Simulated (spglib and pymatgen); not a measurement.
Space group Immm (No. 71); a = 5.396 Å, b = 7.090 Å, c = 12.039 Å, α = β = γ = 90.00°

| atom | site | symmetry | x | y | z |
|---|---|---|---|---|---|
| Cs | 4j | mm2 | 0.0000 | 0.5000 | 0.1712 |
| Fe | 4e | 2mm | 0.2498 | 0.0000 | 0.0000 |
| S | 4h | m2m | 0.5000 | 0.2448 | 0.0000 |
| S | 4i | mm2 | 0.0000 | 0.0000 | 0.1455 |

In the conventional cell, repeated periodically, the Fe atom at (0.2498, 0.0000, 0.0000) of the first cell is replaced by Sc; no atom relaxes.

Give the symmetry of the changed crystal and its independent sites.

Orthorhombic, point group mm2 (order 4, from 8), Pearson symbol oP16. Sites in one of the equivalent settings:

Space group Pmm2 (No. 25); a = 7.090 Å, b = 12.039 Å, c = 5.396 Å, α = β = γ = 90.00°

```csv
atom,site,symmetry,x,y,z
Cs,2h,m..,0.5000,0.1712,0.0000
Cs,2g,m..,0.0000,0.3288,0.5000
Fe,1a,mm2,0.0000,0.0000,0.7502
Sc,1a,mm2,0.0000,0.0000,0.2498
S,2e,.m.,0.2448,0.0000,0.5000
S,2h,m..,0.5000,0.3545,0.5000
S,2g,m..,0.0000,0.1455,0.0000
Fe,1d,mm2,0.5000,0.5000,0.2502
Fe,1d,mm2,0.5000,0.5000,0.7498
S,2f,.m.,0.2552,0.5000,0.0000
```

Coordinates from mp-505632 of the Materials Project (computed, not measured). (spglib and pymatgen; tolerance 0.01 Å.)
